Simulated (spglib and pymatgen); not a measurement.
BSe$_{2}$ structure problem

This cell was written in a non-standard basis with a shifted origin.

```xyz
24
Lattice="-6.3506 11.8236 3.7653 -10.0145 9.5917 -2.2915 -8.3133 -1.1441 0.6353" Properties=species:S:1:pos:R:3 pbc="T T T"
B    -17.7103     8.6526    -0.8889
B    -15.8961    15.5011     1.5296
B    -10.4337    11.0540     3.6643
B    -13.1569     6.7206    -0.5239
B    -14.9553    13.3997     3.3983
B    -15.8928    18.7010     1.7412
B    -19.5108    15.3443     3.0298
B    -11.3426    13.5692     1.8946
Se   -20.3230    18.6994     1.4971
Se   -12.1379    14.2092     0.2597
Se   -16.3420    13.9368     0.4956
Se   -17.8212    10.6052    -0.9648
Se    -6.3296    10.8013     3.1652
Se   -16.3591    17.1701     0.6181
Se   -13.4775     9.9549    -0.9692
Se    -8.7299     3.5223    -0.4914
Se   -12.6939     5.0516     0.3876
Se   -15.5754    12.2669     1.9749
Se   -11.2317    11.6166     1.9705
Se    -8.6018     9.1567     0.1107
Se   -12.7109     8.2849     0.5101
Se    -4.3956     2.9729    -0.5033
Se    -8.7357     6.8343    -0.2801
Se   -20.3172    15.3875     1.2858
```

Problem. Find the space group, the conventional cell and the occupied Wyckoff positions.

Solution. Monoclinic, point group 2/m, Pearson symbol mP24; the primitive cell holds 24 atoms. Sites, in one of the equivalent choices of origin:

Space group P2₁/c (No. 14); a = 7.422 Å, b = 11.257 Å, c = 8.416 Å, α = γ = 90.00°, β = 117.83°

```
atom  site  symmetry       x       y       z
----  ----  --------  ------  ------  ------
B       4e         1  0.3224  0.3666  0.2318
B       4e         1  0.5158  0.1328  0.2517
Se      4e         1  0.2543  0.5353  0.2230
Se      4e         1  0.5764  0.3022  0.2588
Se      4e         1  0.2573  0.0780  0.2236
Se      4e         1  0.1043  0.2640  0.2103
```

Coordinates from mp-1214789 of the Materials Project (computed, not measured). Analysis: spglib and pymatgen, 0.01 Å.
